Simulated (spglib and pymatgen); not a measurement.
Dy2Co3Si5: a form to analyse

This cell was written in a non-standard basis with a shifted origin.

```
CELL_PARAMETERS angstrom
      0.17297    -8.75071    -3.86791
     -2.96698    10.63935    -0.52987
      3.49400    -2.21727    -6.66402
ATOMIC_POSITIONS crystal
  Co 0.11496 0.15060 0.60446
  Co 0.83916 0.65060 0.60446
  Co 0.74944 0.03679 0.33208
  Co 0.15972 0.92298 0.05970
  Co 0.24944 0.53679 0.33208
  Co 0.88392 0.42298 0.05970
  Dy 0.52960 0.41954 0.06658
  Dy 0.50028 0.91954 0.06658
  Dy 0.46928 0.15404 0.59758
  Dy 0.49860 0.65404 0.59758
  Si 0.94909 0.18391 0.53784
  Si 0.78696 0.30555 0.79456
  Si 0.21192 0.26803 0.86960
  Si 0.71192 0.76803 0.86960
  Si 0.74944 0.53679 0.33208
  Si 0.28696 0.80555 0.79456
  Si 0.86061 0.88967 0.12632
  Si 0.04979 0.38967 0.12632
  Si 0.13827 0.68391 0.53784
  Si 0.24944 0.03679 0.33208
```

Q: Determine the space group and list the independent atoms.

A: Orthorhombic, point group mmm, Pearson symbol oI40; the primitive cell holds 20 atoms. Sites, in one of the equivalent choices of origin:

Space group Ibam (No. 72); a = 9.5690 Å, b = 11.1290 Å, c = 5.5420 Å, α = 90.00°, β = 90.00°, γ = 90.00°

| atom | site | symmetry | x | y | z |
|---|---|---|---|---|---|
| Dy | 8j | ..m | 0.2353 | 0.3672 | 0.0000 |
| Co | 4a | 222 | 0.0000 | 0.0000 | 0.2500 |
| Co | 8j | ..m | 0.3879 | 0.1362 | 0.0000 |
| Si | 4b | 222 | 0.0000 | 0.5000 | 0.2500 |
| Si | 8g | .2. | 0.0000 | 0.2312 | 0.2500 |
| Si | 8j | ..m | 0.1554 | 0.1029 | 0.0000 |

Coordinates from mp-1188881 of the Materials Project (computed, not measured). Analysis: spglib and pymatgen, 0.01 Å.
